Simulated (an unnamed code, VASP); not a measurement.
**Cross-check of SnGe2 between VASP and the unnamed code**

One calculation is typed for both programs; each brings its own data sets. How far apart do they land? The cell is generated by rule, not measured, and may not be a known phase. The cell is taken from a series of runs on this material, whose earlier steps may have relaxed, scaled, displaced or heated it; both programs get it as it stands.

Main program and level: unnamed code; plane waves, with VASP 6.6.1 beside it; PBEsol.

The structure was built from a prototype and need not be the compound's stable phase.

## 1. Starting point

It takes space group Ibam (No. 72, orthorhombic). Conventional cell: a = 8.409 Å, b = 11.892 Å, c = 8.409 Å, α = 90.00°, β = 90.00°, γ = 90.00°. Sn has 4 Ge at 2.57 to 2.58 Å nearest. Nearest to Ge lie 2 Sn at 2.57 to 2.58 Å. Ge has 2 Sn at 2.58 Å nearest. Farther neighbours are not listed.

Structure file:

```cif
data_structure
_symmetry_space_group_name_H-M 'Ibam'
_symmetry_Int_Tables_number 72
_cell_length_a 8.4086
_cell_length_b 11.8915
_cell_length_c 8.4086
_cell_angle_alpha 90.000
_cell_angle_beta 90.000
_cell_angle_gamma 90.000
_cell_volume 840.78
loop_
_atom_site_label
_atom_site_type_symbol
_atom_site_symmetry_multiplicity
_atom_site_Wyckoff_symbol
_atom_site_fract_x
_atom_site_fract_y
_atom_site_fract_z
_atom_site_occupancy
Sn1 Sn 8 j 0.25270 0.12500 0.50000 1
Ge1 Ge 8 j 0.00190 0.24619 0.00000 1
Ge2 Ge 8 f 0.25951 0.50000 0.75000 1
```

## 2. VASP: single point, PBEsol, pair 1

With cell and atoms fixed, the geometry can't cause a difference; cores, projectors, grids and the points listed under the comparison can.

Lines of VASP's logs that name or quote its potential files are left out.

The input, INCAR:

```
SYSTEM = SnGe2
PREC = Accurate
ENCUT = 500
EDIFF = 1E-06
NELM = 120
ISMEAR = 1
SIGMA = 0.2
LREAL = .FALSE.
ALGO = Normal
GGA = PS
NBANDS = 104
LORBIT = 11
LWAVE = .FALSE.
LCHARG = .FALSE.
ISIF = 2
LASPH = .TRUE.
GGA_COMPAT = .FALSE.
KPAR = 2
```

The input, POSCAR:

```
SnGe2
1.0
    5.9457589544      5.9457589544      0.0000000000
    5.9457589544      0.0000000000      5.9457589544
    5.9457589544      0.0000000000     -5.9457589544
Sn Ge
4 8
Direct
    0.0000000000      0.5027048741      0.5000000000
    0.0000000000      0.9972951259      0.0000000000
    0.5000000000      0.2472951259      0.7500000000
    0.5000000000      0.7527048741      0.2500000000
    0.2423883745      0.1307082868      0.8788058128
    0.2576116255      0.6192917132      0.3711941872
    0.7500000000      0.1345140995      0.8750000000
    0.7500000000      0.6154859005      0.3750000000
    0.2576116255      0.6230966613      0.8711941872
    0.2423883745      0.1269033387      0.3788058128
    0.7500000000      0.1345140995      0.3750000000
    0.7500000000      0.6154859005      0.8750000000
```

The input, KPOINTS:

```
Automatic mesh
0
Gamma
6 6 6
0 0 0
```

PAW data sets: Sn_d and Ge_d (PBE family, release 64).

The run is started by

```sh
> mpirun -np 2 vasp_std
```

Numbers of over 12 decimals in the logs are rounded to 6 here.

Output:

```text
[banner, memory and clock lines left out]
running    2 mpi-ranks, on    1 nodes
 distrk:  each k-point on    1 cores,    2 groups
 distr:  one band on    1 cores,    1 groups

 POSCAR found type information on POSCAR SnGe
 POSCAR found :  2 types and      12 ions
|                                                                             |
|               ----> ADVICE to this user running VASP <----                  |
|                                                                             |
|     You enforced a specific xc type in the INCAR file but a different       |
|     [... a line on the potential file left out ...]
|     I HOPE YOU KNOW WHAT YOU ARE DOING!                                     |
|                                                                             |

 LDA part: xc-table for (Slater+PW92), standard interpolation
 POSCAR, INCAR and KPOINTS ok, starting setup
 FFT: planning ... GRIDC
 FFT: planning ... GRID_SOFT
 FFT: planning ... GRID
 WAVECAR not read
 entering main loop
       N       E                     dE             d eps       ncg     rms          rms(c)
DAV:   1     0.219384024956E+04    0.21938E+04   -0.75471E+04 11912   0.333E+03
DAV:   2     0.489911325306E+03   -0.17039E+04   -0.16344E+04  9568   0.104E+03
DAV:   3     0.134491229435E+02   -0.47646E+03   -0.46195E+03  9904   0.284E+02
DAV:   4    -0.406006453299E+02   -0.54050E+02   -0.52400E+02 10872   0.105E+02
DAV:   5    -0.430454462857E+02   -0.24448E+01   -0.24189E+01 10520   0.238E+01    0.677E+00
DAV:   6    -0.427457270613E+02    0.29972E+00   -0.11771E+00 13600   0.487E+00    0.339E+00
DAV:   7    -0.425976252744E+02    0.14810E+00   -0.33836E-01 11192   0.265E+00    0.497E-01
DAV:   8    -0.425996883639E+02   -0.20631E-02   -0.54575E-02 13016   0.103E+00    0.223E-01
DAV:   9    -0.425997808749E+02   -0.92511E-04   -0.39267E-03 11928   0.335E-01    0.114E-01
DAV:  10    -0.425998021962E+02   -0.21321E-04   -0.52661E-04 10752   0.255E-01    0.380E-02
DAV:  11    -0.425998206035E+02   -0.18407E-04   -0.11043E-04 12280   0.802E-02    0.121E-02
DAV:  12    -0.425998255306E+02   -0.49271E-05   -0.25407E-05 11472   0.364E-02    0.540E-03
DAV:  13    -0.425998260295E+02   -0.49890E-06   -0.44536E-06  8888   0.115E-02
   1 F= -.42599826E+02 E0= -.42595511E+02  d E =-.129459E-01
```

Hardware: 2 MPI ranks of Intel Xeon 6975P-C (Granite Rapids), shared host.

OUTCAR, selected parts (step 2):

```text
ion  position               nearest neighbor table
   1  0.000  0.503  0.500-   6 2.57   8 2.58  12 2.58  10 2.58
   2  0.000  0.997  0.000-   9 2.57   7 2.58  11 2.58   5 2.58
   3  0.500  0.247  0.750-   5 2.57   7 2.58  11 2.58   9 2.58
   4  0.500  0.753  0.250-  10 2.57   8 2.58  12 2.58   6 2.58
   5  0.242  0.131  0.879-   3 2.57   2 2.58
   6  0.258  0.619  0.371-   1 2.57   4 2.58
   7  0.750  0.135  0.875-   2 2.58   3 2.58
   8  0.750  0.615  0.375-   1 2.58   4 2.58
   9  0.258  0.623  0.871-   2 2.57   3 2.58
  10  0.242  0.127  0.379-   4 2.57   1 2.58
  11  0.750  0.135  0.375-   2 2.58   3 2.58
  12  0.750  0.615  0.875-   1 2.58   4 2.58

  LATTYP: Found a face centered cubic cell.
 ALAT       =    11.8915179088

 Subroutine GETGRP returns: Found  8 space group operations
 (whereof  2 operations were pure point group operations)

The static configuration has the point symmetry C_1h.
 The point group associated with its full space group is D_2h.

 Found     46 irreducible k-points:

   k-points           NKPTS =     46   k-points in BZ     NKDIM =     46   number of bands    NBANDS=    104

   dimension x,y,z NGX =    64 NGY =   64 NGZ =   64
   dimension x,y,z NGXF=   128 NGYF=  128 NGZF=  128

   ENCUT  =  500.0 eV  36.75 Ry    6.06 a.u.  15.33 15.33 15.33*2*pi/ulx,y,z

   NELECT =     168.0000    total number of electrons

 k-points in reciprocal lattice and weights: Automatic mesh
   0.00000000  0.00000000  0.00000000       0.005
   0.16666667  0.00000000  0.00000000       0.009
   0.16666667  0.16666667  0.16666667       0.019
   0.33333333  0.00000000  0.00000000       0.009
   0.33333333  0.33333333  0.33333333       0.019
   0.50000000  0.00000000  0.00000000       0.005
   0.50000000  0.50000000  0.50000000       0.009
   0.00000000  0.16666667  0.00000000       0.019
   0.00000000  0.00000000 -0.16666667       0.019
[...]
0.16666667  0.50000000  0.33333333       0.019
  -0.16666667 -0.33333333  0.50000000       0.019

 average (electrostatic) potential at core
       1-104.2270       2-104.2270       3-104.2270       4-104.2270       5 -76.5448
       6 -76.5448       7 -76.5375       8 -76.5375       9 -76.5448      10 -76.5448
      11 -76.5375      12 -76.5375

 E-fermi :   2.7124

 k-point     1 :       0.0000    0.0000    0.0000
  band No.  band energies     occupation
    ...
     79       1.0241      2.00000
     80       1.0281      2.00000
     81       2.5069      2.05552
     82       2.5122      2.05051
     83       2.5147      2.04774
     84       3.3622     -0.00004
     85       3.3703     -0.00003
     86       3.3725     -0.00003
     87       4.1103     -0.00000
     88       4.1429     -0.00000
    ...

 k-point     2 :       0.1667    0.0000    0.0000
  band No.  band energies     occupation
    ...
     78       1.1231      2.00000
     79       1.1684      2.00000
     80       1.2460      2.00000
     81       2.2591      2.00616
     82       2.2599      2.00627
     83       3.0344     -0.04520
     84       3.0728     -0.02871
     85       3.0790     -0.02637
     86       3.0926     -0.02171
     87       3.6227     -0.00000
    ...

 k-point     3 :       0.1667    0.1667    0.1667
  band No.  band energies     occupation
    ...
     78       1.1262      2.00000
     79       1.1647      2.00000
     80       1.2476      2.00000
     81       2.2514      2.00529
     82       2.2615      2.00646
     83       3.0387     -0.04325
     84       3.0775     -0.02696
     85       3.0812     -0.02560
     86       3.0933     -0.02150
     87       3.6074     -0.00000
    ...

  Total       -0.1765059     -0.1279210     -0.1765059      0.0000000      0.0000000      0.0127477
  in kB       -0.6726944     -0.4875292     -0.6726944      0.0000000      0.0000000      0.0485836
  external PRESSURE =      -0.6109727 kB  Pullay stress =       0.0000000 kB

  energy-cutoff  :      500.00
  volume of cell :      420.39
      direct lattice vectors                 reciprocal lattice vectors
     5.945758954  5.945758954  0.000000000     0.000000000  0.168187107  0.000000000
     5.945758954  0.000000000  5.945758954     0.084093554 -0.084093554  0.084093554
     5.945758954  0.000000000 -5.945758954     0.084093554 -0.084093554 -0.084093554

 POSITION                                       TOTAL-FORCE (eV/Angst)
 -----------------------------------------------------------------------------------
      5.96184      0.00000      0.01608         0.100082     -0.007202      0.100082
      5.92968      0.00000      5.92968        -0.100082     -0.007202     -0.100082
      8.90256      2.97288     -2.98896        -0.100082      0.007202     -0.100082
      8.93472      2.97288      2.98896         0.100082      0.007202      0.100082
      7.44351      1.44118     -4.44801         0.041637     -0.193259      0.041637
      7.42089      1.53170      1.47513        -0.041637      0.193259     -0.041637
     10.46165      4.45932     -4.40275         0.237730      0.000000      0.237730
     10.34851      4.45932      1.42987        -0.237730      0.000000     -0.237730
     10.41639      1.53170     -1.47513         0.041637      0.193259      0.041637
      4.44801      1.44118     -1.49775        -0.041637     -0.193259     -0.041637
      7.48877      4.45932     -1.42987         0.237730      0.000000      0.237730
     13.32139      4.45932     -1.54301        -0.237730      0.000000     -0.237730
 -----------------------------------------------------------------------------------
    total drift:                               -0.000000     -0.000000     -0.000000

  FREE ENERGIE OF THE ION-ELECTRON SYSTEM (eV)
  ---------------------------------------------------
  free  energy   TOTEN  =       -42.5998260295 eV

  energy  without entropy=      -42.5868801390  energy(sigma->0) =      -42.59551073

 total charge
# of ion       s       p       d       tot
------------------------------------------
    1        1.214   1.158  10.025  12.397
    2        1.214   1.158  10.025  12.397
    3        1.214   1.158  10.025  12.397
    4        1.214   1.158  10.025  12.397
    5        1.258   0.929   9.981  12.168
    6        1.258   0.929   9.981  12.168
    7        1.258   0.928   9.981  12.168
    8        1.258   0.928   9.981  12.168
    9        1.258   0.929   9.981  12.168
   10        1.258   0.929   9.981  12.168
   11        1.258   0.928   9.981  12.168
   12        1.258   0.928   9.981  12.168
--------------------------------------------------
tot         14.924  12.061 119.948 146.933

[... 3 further parts left out ...]
```

The run ends at a pressure of -0.06 GPa, with forces up to 0.34 eV/Å.

## 3. The unnamed code: single point, PBEsol, pair 1

The unnamed code runs on its default PAW (the set named soft_2) files.

The same cell, functional, mesh and smearing now go to the unnamed code, which takes its cutoff from its data sets.

The input, input.yaml:

```yaml
crystal:
  lattice:
    - [5.9457589544, 5.9457589544, 0.0]
    - [5.9457589544, 0.0, 5.9457589544]
    - [5.9457589544, 0.0, -5.9457589544]
  atoms:
    - { symbol: Sn, position: [0.0, 0.5027048741, 0.5] }
    - { symbol: Sn, position: [0.0, -0.0027048741, 1.0] }
    - { symbol: Sn, position: [0.5, 0.2472951259, 0.75] }
    - { symbol: Sn, position: [0.5, 0.7527048741, 0.25] }
    - { symbol: Ge, position: [0.2423883745, 0.1307082868, 0.8788058127] }
    - { symbol: Ge, position: [0.2576116255, 0.6192917132, 0.3711941873] }
    - { symbol: Ge, position: [0.75, 0.1345140995, 0.875] }
    - { symbol: Ge, position: [0.75, 0.6154859005, 0.375] }
    - { symbol: Ge, position: [0.2576116255, 0.6230966613, 0.8711941873] }
    - { symbol: Ge, position: [0.2423883745, 0.1269033387, 0.3788058127] }
    - { symbol: Ge, position: [0.75, 0.1345140995, 0.375] }
    - { symbol: Ge, position: [0.75, 0.6154859005, 0.875] }
kpoints:
  mp_grid: { grid: [6, 6, 6] }
hamiltonian:
  xc: pbesol
scf:
  occupations: { method: methfessel_paxton, width: 0.2 }
output:
  forces: true
  stress: true
  eigenvalues: true
```

The run is started by

```sh
> dft run input.yaml --threads 8 --pin off --max-ram 14336MiB --backend cpu --events-out ev --progress --plain --runs-dir out
```

Output:

```text
Engine: dft, aarch64-unknown-linux-gnu
Pseudopotentials: kind: paw
Pseudopotential: Sn, paw, valence charge 14, recommended cutoff 420 eV (normal), Sn.paw
Pseudopotential: Ge, paw, valence charge 14, recommended cutoff 420 eV (normal), Ge.paw
Functional definition: PBEsol
  exchange = pbesol_x
  correlation = pbesol_c
Crystal: 12 atoms, lattice volume = 420.390 Å³
Basis set: ecut = 420 eV, 8099 PW (Γ), exchange–correlation on 120×120×120 points (8 copies of the dense FFT grid, shifted against one another)
Bands: 101, of which v1, the nominal top of the filled ones, is band 84 counted from 1 (83 counted from 0)
Symmetry: 8 space group operations
Space group: Ibam (ITA 72), of the structure as read, at distance tolerance 7.5e-5 Å
k-points: 46 of 216
Non-local potential: Sn, projectors of the file, l = 0: 2, l = 1: 2, l = 2: 2, l = 3: 2
Non-local potential: Ge, projectors of the file, l = 0: 2, l = 1: 2, l = 2: 3, l = 3: 1
PAW form: soft (Blöchl's): semilocal exchange-correlation on the pseudo side does not see the compensation charge
PAW frozen core: Sn, regenerated for the run's functional, and the local potential with it (the file was generated under x = pbe(κ = 0.804, μ = 0.219515), c = pbe(β = 0.066725))
PAW frozen core: Ge, regenerated for the run's functional, and the local potential with it (the file was generated under x = pbe(κ = 0.804, μ = 0.219515), c = pbe(β = 0.066725))
PAW one-centre angular grid: Sn, 590 points (default); XC on 64 Gauss nodes
PAW one-centre angular grid: Ge, 590 points (default); XC on 64 Gauss nodes
Initial density: superposition of atomic densities (neutral atoms: chi_scale 0, normalization atom), corrected by the library's trained network
Initial wavefunctions: pseudopotential atomic-orbital guess
Functional: x = pbesol(κ = 0.804, μ = 0.123457), c = pbesol(β = 0.046)
SCF iter   1: F=—  HF=-57813.177828 eV  |F-HF|=—  |Δ(HF+E_count)|=         —  Δρ=2.27e-3  dr2=2.86e-2  ethr=1.77e-3  ⟨swp⟩=6.4  Hψ=17071  notcnv=0
preconditioner: auto → LDOS  [metal: Δε(μ)=0.006 eV  Ē_g=6.693 eV  σ=0.200 eV  W_gap=0.03  n_scr=88 (ndim 8)  ℏωp=12.5 eV  f_vac=0.021  D(μ)=9.84/eV (n_scr^D=58)  β→1.0]
SCF iter   2: F=—  HF=-57813.164037 eV  |F-HF|=—  |Δ(HF+E_count)|=   1.38e-2  S|Δr|=    0.00e0  Δρ=5.55e-4  dr2=1.69e-3  ethr=1.70e-5  ⟨swp⟩=2.0  Hψ=7082  notcnv=0
SCF iter   3: F=—  HF=-57813.164127 eV  |F-HF|=—  |Δ(HF+E_count)|=   8.97e-5  S|Δr|=    0.00e0  Δρ=4.04e-4  dr2=9.53e-4  ethr=1.01e-6  ⟨swp⟩=2.0  Hψ=8334  notcnv=0
SCF iter   4: F=—  HF=-57813.163711 eV  |F-HF|=—  |Δ(HF+E_count)|=   4.16e-4  S|Δr|=    0.00e0  Δρ=9.44e-5  dr2=4.86e-5  ethr=5.67e-7  ⟨swp⟩=2.0  Hψ=8290  notcnv=0
SCF iter   5: F=—  HF=-57813.163773 eV  |F-HF|=—  |Δ(HF+E_count)|=   6.22e-5  S|Δr|=    0.00e0  Δρ=2.68e-5  dr2=4.63e-6  ethr=2.90e-8  ⟨swp⟩=2.0  Hψ=8307  notcnv=0
SCF iter   6: F=—  HF=-57813.163771 eV  |F-HF|=—  |Δ(HF+E_count)|=   1.94e-6  S|Δr|=    0.00e0  Δρ=9.55e-6  dr2=3.50e-7  ethr=2.75e-9  ⟨swp⟩=2.0  Hψ=8352  notcnv=0
SCF iter   7: F=-57813.163771 eV  HF=-57813.163771 eV  |F-HF|=7.83e-8  |Δ(HF+E_count)|=   1.46e-7  S|Δr|=    0.00e0  Δρ=3.68e-6  dr2=6.58e-8  ethr=5.95e-11  ⟨swp⟩=11.0  Hψ=21869  notcnv=0
SCF 1 converged in 7 iterations: F = -57813.163771 eV  dr2 = 6.58e-8
  greatest PAW one-centre occupation: 0.998 electrons in one spin orbital (limit 2), on the Ge atom at site 5 (counted from 0), in its partial waves of l = 2
SCF converged after 7 iterations
Stability not checked: this state was not tested for a lower state beside it, because cold or Methfessel-Paxton smearing, or corrected tetrahedra, fill the levels in a way that the test cannot read (fill_not_monotonic; see scf.lower_state_search)
Free energy (F): -57813.163771 eV
Harris-Foulkes:  -57813.163771 eV  (|F-HF|=7.83e-8)
Internal energy: -57813.150813 eV  (E = F + TS)
E sigma→0 (E₀):  -57813.160531 eV
Entropy (-TS):   -0.012958 eV (-1.080 meV/atom)
Fermi energy:    4.974251 eV
--- Per-component energies (eV) ---
  E_band       = -2246.771565
  E_kinetic    = 1618.416472
  E_local      = -27291.353437  (includes V_loc(G=0)·N_el)
  E_nonlocal   = 3211.411172
  E_hartree    = 12486.043486
  E_xc         = -2101.546534
  E_vxc        = -884.279514  (∫ρ·V_xc dr)
  E_paw        = -32065.205388  (= ΣΔE_a)
  E_vpaw       = -3873.093554  (= ΣTr[D̂ρ^β])
  E_aug_tail   = 0.002849  (compensation charges beyond the density's cutoff)
  E_ewald      = -13679.402282
  E_core_change = 8.482849  (= ΣΔE_core)
  E_smearing   = -0.012958  (= −TS)
  E_closure    = 0.000000  (closes the sum)
  Σ components = -57813.163771   (vs F -57813.163771, Δ=0.00e0)
--- Forces (eV/Å), atoms counted from 1 ---
  atom   1  Sn     0.10035303    -0.00734632     0.10035303
  atom   2  Sn    -0.10035303    -0.00734632    -0.10035303
  atom   3  Sn    -0.10035303     0.00734632    -0.10035303
  atom   4  Sn     0.10035303     0.00734632     0.10035303
  atom   5  Ge     0.04129374    -0.19378142     0.04129374
  atom   6  Ge    -0.04129374     0.19378142    -0.04129374
  atom   7  Ge     0.23856261     0.00000000     0.23856261
  atom   8  Ge    -0.23856261     0.00000000    -0.23856261
  atom   9  Ge     0.04129374     0.19378142     0.04129374
  atom  10  Ge    -0.04129374    -0.19378142    -0.04129374
  atom  11  Ge     0.23856261     0.00000000     0.23856261
  atom  12  Ge    -0.23856261     0.00000000    -0.23856261
  max |Σ_I F_I| component: 2.78e-17 eV/Å
--- Stress (GPa, compression-positive) ---
        0.023757       0.000000       0.005004
        0.000000       0.041607      -0.000000
        0.005004      -0.000000       0.023757
  P = ⅓ Tr σ = 0.0297 GPa (0.297 kbar)
--- Band table (eV; the first three rows and the last of 46) ---
  k-point 0: bands = [... 80 lower, 4.7694, 4.7746, 4.7772, 5.6251, 5.6332, 5.6355, 6.3712, 6.4041, ... 13 higher]
  k-point 1: bands = [... 80 lower, 4.6718, 4.6757, 4.9823, 5.3038, 5.3083, 5.6834, 5.9500, 6.2048, ... 13 higher]
  k-point 2: bands = [... 80 lower, 4.3848, 4.4108, 4.9074, 5.0101, 5.0290, 5.0817, 5.6471, 5.6609, ... 13 higher]
  k-point 45: bands = [... 80 lower, 4.1403, 4.1493, 4.3170, 4.3204, 5.2412, 5.2644, 5.6357, 5.6510, ... 13 higher]
```

Wall time 26 s (8 threads of Arm Neoverse N1, shared host); peak memory 2.8 GiB.

The run ends at a pressure of 0.03 GPa, with forces up to 0.34 eV/Å.

## 4. Comparison

Known differences besides the potentials themselves: the cutoff is 420 eV in the unnamed code and 500 eV in VASP; the unnamed code makes its cores anew for this functional, VASP keeps those of its PBE data sets. Total energies have different zeros and are not compared.

The two programs side by side:

| quantity | unnamed code | VASP | difference |
| --- | --- | --- | --- |
| pressure (GPa) | 0.03 | -0.06 | +0.09 |

Forces on 7 of the 12 atoms, those with the largest forces and the largest differences (eV/Å; atoms numbered as in POSCAR):

| atom | unnamed code x, y, z | VASP x, y, z |
| --- | --- | --- |
| Ge5 | 0.041, -0.194, 0.041 | 0.042, -0.193, 0.042 |
| Ge7 | 0.239, 0.000, 0.239 | 0.238, 0.000, 0.238 |
| Ge8 | -0.239, 0.000, -0.239 | -0.238, 0.000, -0.238 |
| Ge9 | 0.041, 0.194, 0.041 | 0.042, 0.193, 0.042 |
| Ge10 | -0.041, -0.194, -0.041 | -0.042, -0.193, -0.042 |
| Ge11 | 0.239, 0.000, 0.239 | 0.238, 0.000, 0.238 |
| Ge12 | -0.239, 0.000, -0.239 | -0.238, 0.000, -0.238 |

The forces differ by 0.5 meV/Å r.m.s., which is 0.3 % of the r.m.s. force of 0.139 eV/Å (both taken over all components).

(Continued in part 2 of 2.)

[Lines on the potential files, build, host, timing and source positions are cut from VASP's logs without a mark.]

[Logs are printed without paths, hosts, clocks, repeated set-up lines and the standing remarks that a program may print on its own settings, such as how far it seeks lower states.]

[Hosts, paths, dates, database ids (printed as entryN), source tags and the programs' standing remarks are cut or masked in the printed files.]

[VASP runs that did not converge can be left out without a line of their own.]
